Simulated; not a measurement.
Breaking a bond: Be₂, singlet.

Computed with: RMP2 = MP2 on RHF/aug-cc-pVTZ, frozen core; RCCSD(T) = unnamed code with CCSD(T) on RHF/aug-cc-pVTZ, frozen core; MRCISD+Q = FIC MRCISD+Q on CASSCF(4,8)/aug-cc-pVTZ, frozen core; NEVPT2 = SC NEVPT2 on CASSCF(4,8)/aug-cc-pVTZ, frozen core; NEVPT4(SD) = unnamed code with FIC NEVPT4(SD) on CASSCF(4,8)/aug-cc-pVTZ, frozen core; RKS-PBE0 = restricted PBE0/aug-cc-pVTZ; UKS-PBE0 = unrestricted PBE0/aug-cc-pVTZ; RKS-PBE = restricted PBE/aug-cc-pVTZ run with an electronic-structure code; UKS-PBE = unrestricted PBE/aug-cc-pVTZ; FCI = full CI/aug-cc-pVTZ, frozen core run with an electronic-structure code.

All curves are set to zero at 2.52 Å and compared with full CI in the same basis at 2.52, 2.64, 2.67, 2.78, 2.91, 3.09, 3.43, 3.77, 4.15, 4.50, 5.11, 5.55, 6.19, 6.83, 7.43 Å.

**Question.** Order the methods by the spread of their error (largest minus smallest) over these points.

**Answer.** MRCISD+Q has the smallest spread and UKS-PBE the largest. In order (mEh): MRCISD+Q 0.62, NEVPT4(SD) 0.96, RCCSD(T) 1.12, RMP2 2.14, NEVPT2 3.35, RKS-PBE0 7.35, UKS-PBE0 8.87, RKS-PBE 12.26, UKS-PBE 12.28.

Errors against full CI at some of the points (mEh):

```json
[
 {"method": "MRCISD+Q", "3.09 Å": "-0.1", "3.77 Å": "-0.4", "5.11 Å": "-0.5", "6.19 Å": "-0.5", "7.43 Å": "-0.6"},
 {"method": "NEVPT4(SD)", "3.09 Å": "-0.2", "3.77 Å": "-0.7", "5.11 Å": "-0.9", "6.19 Å": "-0.9", "7.43 Å": "-1.0"},
 {"method": "RCCSD(T)", "3.09 Å": "-0.5", "3.77 Å": "-0.9", "5.11 Å": "-1.1", "6.19 Å": "-1.1", "7.43 Å": "-1.1"},
 {"method": "RMP2", "3.09 Å": "-1.9", "3.77 Å": "-2.1", "5.11 Å": "-2.1", "6.19 Å": "-2.0", "7.43 Å": "-2.0"},
 {"method": "NEVPT2", "3.09 Å": "-1.5", "3.77 Å": "-2.6", "5.11 Å": "-3.2", "6.19 Å": "-3.3", "7.43 Å": "-3.4"},
 {"method": "RKS-PBE0", "3.09 Å": "2.4", "3.77 Å": "5.8", "5.11 Å": "7.3", "6.19 Å": "7.3", "7.43 Å": "7.3"},
 {"method": "UKS-PBE0", "3.09 Å": "3.9", "3.77 Å": "7.3", "5.11 Å": "8.9", "6.19 Å": "8.9", "7.43 Å": "8.8"},
 {"method": "RKS-PBE", "3.09 Å": "4.8", "3.77 Å": "9.9", "5.11 Å": "12.2", "6.19 Å": "12.3", "7.43 Å": "12.3"},
 {"method": "UKS-PBE", "3.09 Å": "4.8", "3.77 Å": "9.9", "5.11 Å": "12.2", "6.19 Å": "12.3", "7.43 Å": "12.3"}
]
```

The unrestricted determinant behind UKS-PBE0 is spin-contaminated at 1.89 to 2.78 Å (<S²> up to 0.8, against 0.00 for a pure singlet). The unrestricted determinant behind UKS-PBE is spin-contaminated at 1.89 to 2.52 Å (<S²> up to 0.7, against 0.00 for a pure singlet). Also computed but left out beside FCI, since their determinant holds another spin at the minimum (<S²> over 0.7 above the pure value): UHF, UMP2, UMP2/6-31G*.
